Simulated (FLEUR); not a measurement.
# Collinear magnetic orders of ErS2 with FLEUR, part 2 of 3

Does ErS2 prefer parallel or opposed moments?

FLEUR MaX-R8.1; PBE with U = 6.7 eV, J = 0.7 eV on Er f; all-electron FLAPW, Dirac cores, scalar-relativistic bands.

So far. Step 2 (Start 1: ferro ++): After 39 cycles the largest moment stands at 2.97 μB.

## Step 3: Start 2: antiferro +-

Reversing part of the moments tests the sign of the couplings between them.

inp.xml reads:

```
<?xml version="1.0" encoding="UTF-8" standalone="no"?>
<fleurInput fleurInputVersion="0.39">
   <comment>
      ErS2
   </comment>
   <calculationSetup>
      <cutoffs Kmax="3.6" Gmax="10.8" GmaxXC="10.8" numbands="0"/>
      <scfLoop itmax="130" minDistance="0.0001" maxIterBroyd="15" imix="Anderson" alpha="0.05" precondParam="0.0" spinf="2.0" sdNocoIR="T"/>
      <coreElectrons ctail="T" frcor="F" kcrel="0" coretail_lmax="0"/>
      <xcFunctional name="pbe" relativisticCorrections="F"/>
      <magnetism jspins="2"/>
      <soc l_soc="F" theta="0.0" phi="0.0" spav="F"/>
      <expertModes spex="0" secvar="F"/>
      <geometryOptimization l_f="F" forcealpha="1.0" forcemix="BFGS" epsdisp="0.00001" epsforce="0.00001"/>
      <ldaU l_linMix="F" mixParam="0.05" spinf="1.0"/>
   </calculationSetup>
   <cell>
      <bzIntegration valenceElectrons="68.0" mode="hist" fermiSmearingEnergy="0.00110248">
         <kPointListSelection listName="default-1"/>
         <xi:include xmlns:xi="http://www.w3.org/2001/XInclude" href="kpts.xml"> </xi:include>
      </bzIntegration>
      <xi:include xmlns:xi="http://www.w3.org/2001/XInclude" href="sym.xml"> </xi:include>
      <bulkLattice scale="1.0">
         <bravaisMatrix>
            <row-1>    7.2202923731881263     0.0000000000000000     0.0000000000000000</row-1>
            <row-2>    0.0000000000000000     7.2202923731881263     0.0000000000000000</row-2>
            <row-3>    0.0000000000000000     0.0000000000000000    14.8572713977547686</row-3>
         </bravaisMatrix>
      </bulkLattice>
   </cell>
   <atomSpecies>
      <species name="Erbium (Er3.000" element="Er" atomicNumber="68">
         <mtSphere radius="2.68" gridPoints="885" logIncrement="0.015"/>
         <atomicCutoffs lmax="10" lnonsphr="8"/>
         <electronConfig flipSpins="F">
            <coreConfig>(1s1/2) (2s1/2) (2p1/2) (2p3/2) (3s1/2) (3p1/2) (3p3/2) (4s1/2) (3d3/2) (3d5/2) (4p1/2) (4p3/2) (4d3/2) (4d5/2)</coreConfig>
            <valenceConfig>(5s1/2) (5p1/2) (5p3/2) (6s1/2) (4f5/2) (4f7/2)</valenceConfig>
            <stateOccupation state="(4f5/2)" spinUp="3.0" spinDown="2.1428571428571"/>
            <stateOccupation state="(4f7/2)" spinUp="4.0" spinDown="2.8571428571429"/>
         </electronConfig>
         <energyParameters s="6" p="6" d="5" f="4"/>
         <ldaU l="3" U="6.7" J="0.7" l_amf="F"/>
         <lo type="SCLO" l="0" n="5" eDeriv="0"/>
         <lo type="SCLO" l="1" n="5" eDeriv="0"/>
      </species>
      <species name="Erbium (Er-3.000" element="Er" atomicNumber="68">
         <mtSphere radius="2.68" gridPoints="885" logIncrement="0.015"/>
         <atomicCutoffs lmax="10" lnonsphr="8"/>
         <electronConfig flipSpins="F">
            <coreConfig>(1s1/2) (2s1/2) (2p1/2) (2p3/2) (3s1/2) (3p1/2) (3p3/2) (4s1/2) (3d3/2) (3d5/2) (4p1/2) (4p3/2) (4d3/2) (4d5/2)</coreConfig>
            <valenceConfig>(5s1/2) (5p1/2) (5p3/2) (6s1/2) (4f5/2) (4f7/2)</valenceConfig>
            <stateOccupation state="(4f5/2)" spinUp="2.1428571428571" spinDown="3.0"/>
            <stateOccupation state="(4f7/2)" spinUp="2.8571428571429" spinDown="4.0"/>
         </electronConfig>
         <energyParameters s="6" p="6" d="5" f="4"/>
         <ldaU l="3" U="6.7" J="0.7" l_amf="F"/>
         <lo type="SCLO" l="0" n="5" eDeriv="0"/>
         <lo type="SCLO" l="1" n="5" eDeriv="0"/>
      </species>
      <species name="Sulfur (S)" element="S" atomicNumber="16">
         <mtSphere radius="2.49" gridPoints="823" logIncrement="0.014"/>
         <atomicCutoffs lmax="10" lnonsphr="8"/>
         <electronConfig flipSpins="F">
            <coreConfig>(1s1/2) (2s1/2) (2p1/2) (2p3/2)</coreConfig>
            <valenceConfig>(3s1/2) (3p1/2) (3p3/2)</valenceConfig>
            <stateOccupation state="(3p1/2)" spinUp="0.666667" spinDown="0.666667"/>
            <stateOccupation state="(3p3/2)" spinUp="1.333333" spinDown="1.333333"/>
         </electronConfig>
         <energyParameters s="3" p="3" d="3" f="4"/>
      </species>
   </atomSpecies>
   <atomGroups>
      <atomGroup species="Erbium (Er3.000">
         <relPos label="                   1">.0000000000 1.000/2.000 -.2731929300</relPos>
         <force calculate="T" relaxXYZ="TTT"/>
      </atomGroup>
      <atomGroup species="Erbium (Er-3.000">
         <relPos label="                   2">1.000/2.000 .0000000000 .2731929300</relPos>
         <force calculate="T" relaxXYZ="TTT"/>
      </atomGroup>
      <atomGroup species="Sulfur (S)">
         <relPos label="                   3">.0000000000 1.000/2.000 .3686184300</relPos>
         <force calculate="T" relaxXYZ="TTT"/>
      </atomGroup>
      <atomGroup species="Sulfur (S)">
         <relPos label="                   4">1.000/2.000 .0000000000 -.3686184300</relPos>
         <force calculate="T" relaxXYZ="TTT"/>
      </atomGroup>
      <atomGroup species="Sulfur (S)">
         <relPos label="                   5">.0000000000 .0000000000 .0000000000</relPos>
         <relPos label="                   6">1.000/2.000 1.000/2.000 .0000000000</relPos>
         <force calculate="T" relaxXYZ="TTT"/>
      </atomGroup>
   </atomGroups>
   <output dos="F" band="F" slice="F">
      <bandDOS minEnergy="-.5*Htr" maxEnergy="0.5*Htr" sigma="0.015" storeEVData="T"/>
      <plotting iplot="0" polar="F">
         <plot TwoD="T" vec1="  1.0  0.0  0.0" vec2="  0.0  1.0  0.0" vec3="  0.0  0.0  1.0" zero="  0.0  0.0  0.0" file="plot"/>
      </plotting>
      <moessbauerParams electricFieldGradient="F" isomerShift="F" coreHyperfine="F" valenceHyperfine="F"/>
   </output>
</fleurInput>
```

crystal.txt reads:

```
ErS2
&input film=F cartesian=F /
3.82081418000  0.00000000000  0.00000000000
0.00000000000  3.82081418000  0.00000000000
0.00000000000  0.00000000000  7.86212944000
1.8897261246
1.0 1.0 1.0

6
68 0.00000000000  0.50000000000  0.72680707000 : 3.000
68 0.50000000000  0.00000000000  0.27319293000 : -3.000
16 0.00000000000  0.50000000000  0.36861843000
16 0.50000000000  0.00000000000  0.63138157000
16 0.00000000000  0.00000000000  0.00000000000
16 0.50000000000  0.50000000000  0.00000000000

&kpt div1=6 div2=6 div3=6 gamma=T /
```

Command:

```console
OMP_NUM_THREADS=1 inpgen -f crystal.txt > inpgen.log  # inp.xml is then edited as shown
OMP_NUM_THREADS=1 mpirun -n 4 fleur_MPI > fleur.log
```

Log:

```text
[banner, memory and clock lines left out]
Welcome to FLEUR        (www.flapw.de)
      MaX-Release 8.1          (www.max-centre.eu)

 ========== k-point set info ==========
 Selected k-point list: default-1
 k-point list type: mesh
 6 x 6 x 6
 Number of k points: 40

 ------------Calculation Setup---------------------------
 Number of PE/node        :            4
 Number of OMP-threads    :            1
 k-points in parallel     :            4
 pe's per k-point         :            1
 No of k-point loops      :           10
 Eigenvalue solver        :       lapack
 Number of basis functions:          660
 Approximate size of matrices (H+S) per k-point:         0.013 GB
 Iteration:     1   Distance:      62.11999882 me/bohr^3
 Iteration:     2   Distance:      43.41720392 me/bohr^3
 Iteration:     3   Distance:      41.61787665 me/bohr^3
 Iteration:     4   Distance:      89.61414761 me/bohr^3
 Iteration:     5   Distance:      25.46834417 me/bohr^3
 Iteration:     6   Distance:      79.57273611 me/bohr^3
 Iteration:     7   Distance:       5.61108055 me/bohr^3
 Iteration:     8   Distance:       4.80900783 me/bohr^3
 Iteration:     9   Distance:       3.77277686 me/bohr^3
 Iteration:    10   Distance:       3.92772212 me/bohr^3
[... 19 iterations left out ...]
 Iteration:    30   Distance:       0.00187497 me/bohr^3
 Iteration:    31   Distance:       0.00163372 me/bohr^3
 Iteration:    32   Distance:       0.00088437 me/bohr^3
 Iteration:    33   Distance:       0.00071486 me/bohr^3
 Iteration:    34   Distance:       0.00038723 me/bohr^3
 Iteration:    35   Distance:       0.00025606 me/bohr^3
 Iteration:    36   Distance:       0.00010914 me/bohr^3
 Iteration:    37   Distance:       0.00014592 me/bohr^3
 Iteration:    38   Distance:       0.00013773 me/bohr^3
 Iteration:    39   Distance:       0.00009520 me/bohr^3

 ********************************************************************
 Run finished successfully
 Stop message:
   all done
 ********************************************************************

--- out.xml (last complete iteration) ---
<iteration numberForCurrentRun="   39" overallNumber="   39">
         [... left out ...]
         <bandgap value="0.1831729757" units="eV"/>
         <sumValenceSingleParticleEnergies value="-9.3423364609" units="Htr"/>
         <FermiEnergy value="0.3117963855" units="Htr"/>
         <valenceDensity>
            <mtCharges spin="1">
               <mtCharge atomType="1" total="11.4474969" s="1.0755574" p="3.0085707" d="0.3640172" f="6.9937453"/>
               <mtCharge atomType="2" total="8.4733172" s="1.0723277" p="3.0006331" d="0.3383554" f="4.0563530"/>
               <mtCharge atomType="3" total="2.7199407" s="0.8500281" p="1.8384903" d="0.0253523" f="0.0043860"/>
               <mtCharge atomType="4" total="2.7132239" s="0.8494744" p="1.8319532" d="0.0256998" f="0.0043959"/>
               <mtCharge atomType="5" total="2.6333221" s="0.8814615" p="1.6736276" d="0.0673549" f="0.0083068"/>
            </mtCharges>
            <mtCharges spin="2">
               <mtCharge atomType="1" total="8.4733153" s="1.0723276" p="3.0006330" d="0.3383550" f="4.0563516"/>
               <mtCharge atomType="2" total="11.4474975" s="1.0755575" p="3.0085708" d="0.3640177" f="6.9937454"/>
               <mtCharge atomType="3" total="2.7132241" s="0.8494744" p="1.8319534" d="0.0256998" f="0.0043959"/>
               <mtCharge atomType="4" total="2.7199407" s="0.8500281" p="1.8384903" d="0.0253523" f="0.0043860"/>
               <mtCharge atomType="5" total="2.6333223" s="0.8814615" p="1.6736277" d="0.0673549" f="0.0083068"/>
            </mtCharges>
            <spinDependentCharge spin="1" total="34.0000003" interstitial="3.3793774" mtSpheres="30.6206229"/>
            <spinDependentCharge spin="2" total="33.9999997" interstitial="3.3793775" mtSpheres="30.6206222"/>
            <totalCharge value="68.0000000000"/>
         </valenceDensity>
         [... left out ...]
         <magneticMomentsInMTSpheres units="muBohr">
            <globalMagMoment atomType="1" vec="0.00000   0.00000   2.97418"/>
            <localMagMoment atomType="1" vec="0.00000   0.00000   2.97418"/>
            <globalMagMoment atomType="2" vec="0.00000   0.00000  -2.97418"/>
            <localMagMoment atomType="2" vec="0.00000   0.00000  -2.97418"/>
            <globalMagMoment atomType="3" vec="0.00000   0.00000   0.00672"/>
            <localMagMoment atomType="3" vec="0.00000   0.00000   0.00672"/>
            <globalMagMoment atomType="4" vec="0.00000   0.00000  -0.00672"/>
            <localMagMoment atomType="4" vec="0.00000   0.00000  -0.00672"/>
            <globalMagMoment atomType="5" vec="0.00000   0.00000   0.00000"/>
            <localMagMoment atomType="5" vec="0.00000   0.00000   0.00000"/>
         </magneticMomentsInMTSpheres>
         [... left out ...]
         <totalEnergy value="   -27796.5574277555" units="Htr">
            <sumOfEigenvalues value="   -16954.0319041409">
               <coreElectrons value="-16944.6895676801"/>
               <valenceElectrons value="-9.3423364609"/>
            </sumOfEigenvalues>
            <densityCoulombPotentialIntegral value="-46614.6498178349"/>
            <densityEffectivePotentialIntegral value="-47477.7434775183"/>
            <chargeDenXCDenIntegral value="-661.2170957750"/>
            <FockExchangeEnergyValence value="0.0000000000"/>
            <FockExchangeEnergyCore value="0.0000000000"/>
         [... left out ...]
            <dftUCorrection value="-2.4113812886"/>
            <tkbTimesEntropy value="0.0000924724"/>
            <freeEnergy value="-27796.5575202279"/>
            <extrapolationTo0K value="-27796.5574739917"/>
         </totalEnergy>
         [... left out ...]
         <ldaUDensityMatrixConvergence>
            <distance spin="1" distance="0.000004"/>
            <distance spin="2" distance="0.000004"/>
         </ldaUDensityMatrixConvergence>
         <densityConvergence units="me/bohr^3">
            <chargeDensity spin="1" distance="0.0000793179"/>
            <chargeDensity spin="2" distance="0.0000503198"/>
            <overallChargeDensity distance="0.0000951978"/>
            <spinDensity distance="0.0000926511"/>
         </densityConvergence>
      </iteration>
```

The job ended after 4.4 min (4 MPI ranks of Intel Xeon 6975P-C (Granite Rapids), shared host; peak memory 0.57 GiB; 17 min of CPU time).

Spin moment in the muffin-tin sphere by atom:

```
atom  spin moment in the muffin-tin sphere (μB)
 Er1                                       2.97
 Er2                                      -2.97
  S3                                       0.01
  S4                                      -0.01
  S5                                       0.00
  S6                                       0.00
```

Read from the output:

- free energy: -756382.8630 eV
- program's band gap on this mesh (in a metal only a level spacing): 0.1832 eV
- magnetization: 0 μB
- final state: antiferromagnetic

It lies 0.626 meV a seeded atom under the first start, and its largest moment is 2.97 μB against 2.97 μB.

## Step 4: Energies of the orders

Free energies are divided by the number of seeded atoms.

Orders:

```csv
start,final state,typed order kept,energy over the lowest (meV a seeded atom),largest sphere moment (μB),net moment (μB a primitive cell),mesh matched,CPU time (s)
ferro ++,ferromagnetic,yes,0.6261,2.973,5.976,yes,540.6
antiferro +-,antiferromagnetic,yes,0,2.974,0,yes,1042
```

(Part 2 of 3 ends here.)

[Logs and program files are shortened in this print: banners, set-up blocks, solver, clock and traceback lines can be left out without a mark of their own.]

[Logs are printed without paths, hosts, clocks, repeated set-up lines and the standing remarks that a program may print on its own settings, such as how far it seeks lower states.]

[Hosts, paths, dates, database ids (printed as entryN), source tags and the programs' standing remarks are cut or masked in the printed files.]

[Where a cell is said to come from a database of computed structures, the database is the Materials Project.]
